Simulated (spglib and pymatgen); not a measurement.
Simulated powder pattern, Co Kα, λ = 1.79026 Å (kinematic, ideal powder, no thermal factors, no anomalous dispersion; the 14 strongest lines at most, above 1 %, up to 2θ = 90°):

```tsv
2θ (°)	I/Imax (%)
31.94	18
35.30	100
36.31	66
36.37	52
38.41	59
39.39	87
42.19	34
43.11	18
44.01	48
44.06	40
61.89	17
62.64	16
73.36	21
74.65	17
```

### Question
Which structure gives this pattern?
A) Tm3Sb, P4₂/n, origin choice 1 (No. 86), a = b = 12.1683 Å, c = 6.0957 Å, α = β = γ = 90.00°
B) Tm3In, Pm-3m (No. 221), a = b = c = 4.7580 Å, α = β = γ = 90.00°
C) GaSb, P6₃mc (No. 186), a = b = 4.3205 Å, c = 7.1330 Å, α = β = 90.00°, γ = 120.00°
D) TmMg3, Pm-3m (No. 221), a = b = c = 4.6081 Å, α = β = γ = 90.00°

### Answer
A, Tm3Sb, P4₂/n, origin choice 1 (No. 86), a = b = 12.1683 Å, c = 6.0957 Å, α = β = γ = 90.00°

Other candidates: Tm3In, DFT-relaxed, Materials Project mp-1187699; GaSb, DFT-relaxed, Materials Project mp-1018059; TmMg3, DFT-relaxed, Materials Project mp-1187579.

Structure: Materials Project mp-17861, relaxed with DFT. Analysis: spglib and pymatgen, 0.01 Å.
